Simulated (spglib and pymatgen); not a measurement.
Given:

```cif
data_Ba2Cu3NdO6
_chemical_formula_sum 'Ba2 Nd1 Cu3 O6'
_space_group_name_H-M_alt 'P 1'
_space_group_IT_number 1
_cell_length_a 3.92523
_cell_length_b 3.92523
_cell_length_c 12.14195
_cell_angle_alpha 90.000
_cell_angle_beta 90.000
_cell_angle_gamma 90.000
loop_
_space_group_symop_operation_xyz
  'x, y, z'
loop_
_atom_site_label
_atom_site_type_symbol
_atom_site_fract_x
_atom_site_fract_y
_atom_site_fract_z
_atom_site_occupancy
Ba1 Ba 0.50000 0.50000 0.80591 1
Ba2 Ba 0.50000 0.50000 0.19409 1
Nd1 Nd 0.50000 0.50000 0.50000 1
Cu1 Cu 0.00000 0.00000 0.35887 1
Cu2 Cu 0.00000 0.00000 0.64113 1
Cu3 Cu 0.00000 0.00000 0.00000 1
O1 O 0.00000 0.00000 0.85203 1
O2 O 0.00000 0.00000 0.14797 1
O3 O 0.50000 0.00000 0.62767 1
O4 O 0.50000 0.00000 0.37233 1
O5 O 0.00000 0.50000 0.62767 1
O6 O 0.00000 0.50000 0.37233 1
```

What is the symmetry of this crystal? Give space group, standard cell and sites.

Tetragonal, point group 4/mmm, Pearson symbol tP12; the primitive cell holds 12 atoms. Sites, in one of the equivalent choices of origin:

Space group P4/mmm (No. 123); a = b = 3.925 Å, c = 12.142 Å, α = β = γ = 90.00°

```tsv
atom	site	symmetry	x	y	z
Ba	2h	4mm	0.5000	0.5000	0.1941
Nd	1d	4/mmm	0.5000	0.5000	0.5000
Cu	2g	4mm	0.0000	0.0000	0.3589
Cu	1a	4/mmm	0.0000	0.0000	0.0000
O	2g	4mm	0.0000	0.0000	0.1480
O	4i	2mm.	0.0000	0.5000	0.3723
```

The structure is the DFT-relaxed one (GGA, GGA+U or r2SCAN) of Materials Project entry mp-614981. (spglib and pymatgen; tolerance 0.01 Å.)
